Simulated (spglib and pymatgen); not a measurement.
Film: Lu3TlC, Pm-3m (No. 221), a = b = c = 4.7461 Å, α = β = γ = 90.00°.

Substrate: TiO2, P4₂/mnm (No. 136), a = b = 4.5998 Å, c = 2.9592 Å, α = β = γ = 90.00°; face (001).

**Question.** Find a small coincidence cell for low-index faces of Lu3TlC on TiO2 (001), and its misfit.

**Answer.** Several could match; the one computed here: lattice matching after Zur and McGill, cells up to 250 Å², about 3 % in length and 1 % in angle, strain as put on the film; geometry alone, chemistry at the interface ignored.

```csv
film face,film meshes,substrate meshes,area (Å²),side 1 (Å),side 2 (Å),angle (°),strain 1 (%),strain 2 (%)
(001),8,9,190.4,13.80,13.80,90.0,+2.8,+2.8
(110),none,–,–,–,–,–,–,–
(111),none,–,–,–,–,–,–,–
(211),none,–,–,–,–,–,–,–
```

TiO2: The structure is the DFT-relaxed one (GGA, GGA+U or r2SCAN) of Materials Project entry mp-2657.

The structure is the DFT-relaxed one (GGA, GGA+U or r2SCAN) of Materials Project entry mp-10607. (spglib and pymatgen; tolerance 0.01 Å.)
